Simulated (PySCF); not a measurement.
Gas-phase reaction: 3 ethylsilane ⇌ 3 SiH4 + 2 C3H6 (cyclic)

Computed with PySCF (xtb for GFN2) and rigid-rotor harmonic-oscillator thermochemistry at 1 bar. † marks an energy on the PBE0/def2-TZVP geometry and frequencies; other levels use their own. MP2 freezes the core. All species are closed-shell singlets. B3LYP is the form with VWN-RPA correlation. MP2 isn't extrapolated to the basis-set limit; its ΔH°(298 K) is 284.5 kJ in def2-SVP and 302.9 kJ in def2-TZVPP. The harmonic model lacks anharmonicity and excited electronic states, which grow with temperature; levels with a mode under 35 cm⁻¹ are left out. Internal rotation in ethylsilane is treated as a harmonic vibration of one conformer, which makes the entropy rough.

```tsv
level	ΔE electronic, kJ	ΔH°(298 K), kJ	ΔS°(298 K), J/K	ΔG°(2000 K), kJ
B3LYP/def2-TZVP†	306	276	193	-65
GFN2-xTB	143	110	192	-232
HF/def2-TZVP†	295	264	193	-77
MP2/def2-TZVPP†	334	303	193	-38
PBE0/def2-QZVP†	326	295	193	-46
PBE0/def2-SVP†	323	293	193	-48
PBE0/def2-TZVP	325	294	193	-47
```
ΔH° is lowest at GFN2-xTB and highest at MP2/def2-TZVPP†. No reference value is set beside these.
